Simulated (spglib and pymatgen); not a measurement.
TbHg structure problem

```cif
data_HgTb
_chemical_formula_sum 'Tb1 Hg1'
_space_group_name_H-M_alt 'Pm-3m'
_space_group_IT_number 221
_space_group_name_Hall '-P 4 2 3'
_cell_length_a 3.71131
_cell_length_b 3.71131
_cell_length_c 3.71131
_cell_angle_alpha 90.000
_cell_angle_beta 90.000
_cell_angle_gamma 90.000
loop_
_atom_site_label
_atom_site_type_symbol
_atom_site_symmetry_multiplicity
_atom_site_Wyckoff_symbol
_atom_site_fract_x
_atom_site_fract_y
_atom_site_fract_z
_atom_site_occupancy
Tb1 Tb 1 b 0.50000 0.50000 0.50000 1
Hg1 Hg 1 a 0.00000 0.00000 0.00000 1
```

Problem. Compute the powder pattern for Cu Kα radiation (λ = 1.54184 Å).

Solution. Simulated powder pattern, Cu Kα, λ = 1.54184 Å (kinematic, ideal powder, no thermal factors, no anomalous dispersion; the 30 strongest lines at most, above 1 %, up to 2θ = 90°):

```json
[
 {"2θ (°)": "23.98", "I/Imax (%)": "1.6", "hkl": "(100)"},
 {"2θ (°)": "34.17", "I/Imax (%)": "100", "hkl": "(110)"},
 {"2θ (°)": "49.09", "I/Imax (%)": "18", "hkl": "(200)"},
 {"2θ (°)": "61.17", "I/Imax (%)": "38", "hkl": "(211)"},
 {"2θ (°)": "71.96", "I/Imax (%)": "12", "hkl": "(220)"},
 {"2θ (°)": "82.12", "I/Imax (%)": "17", "hkl": "(310)"}
]
```

The structure is the DFT-relaxed one (GGA, GGA+U or r2SCAN) of Materials Project entry mp-2054. Analysis: spglib and pymatgen, 0.01 Å.
